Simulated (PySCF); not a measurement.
# Exercise with solution: chemical shift, span and skew from a shielding tensor

C4H5BO2, SMILES B1(OCC1=O)C=C. Atoms are numbered in the order given.

```xyz
12

C     -0.5176     2.5566     0.0000
C      0.6076     1.8016     0.0000
B      0.4807     0.2707     0.0000
O      1.4693    -0.6959     0.0000
C      0.5553    -1.8463     0.0000
C     -0.6743    -0.8821     0.0000
O     -1.8674    -1.0836     0.0000
H     -1.5150     2.0831     0.0000
H     -0.4971     3.6600     0.0000
H      1.5928     2.3024     0.0000
H      0.6872    -2.4711    -0.9096
H      0.6872    -2.4711     0.9096
```
Charge 0, spin multiplicity 1.

Geometry optimised at PBE-D3(BJ)/def2-SVP. This is a generated structure with no PubChem entry under its InChIKey; it may be hypothetical. One conformer was computed; it need not be the lowest.

GIAO shieldings from PBE/pcSseg-1 (PySCF), non-relativistic, no solvent. The symmetric part of the tensor of C6 has the principal values -148.7, -83.8, 67.0 ppm. The same nucleus in TMS has σ = 182.0 ppm at this level (PySCF, at its B3LYP-D3(BJ)/def2-TZVP geometry).

Work out the isotropic shielding, the ¹³C shift against TMS, the span and the skew.


σ(iso) = (σ11 + σ22 + σ33)/3 = -55.2 ppm. δ = σ(ref) − σ(iso) = 182.0 − (-55.2) = 237.2 ppm.
Span Ω = σ33 − σ11 = 215.7 ppm. Skew κ = 3(σ(iso) − σ22)/Ω = 0.40. Tumbling in solution averages the tensor to δ; in a static solid the shielding alone would spread this spin-1/2 line over Ω.
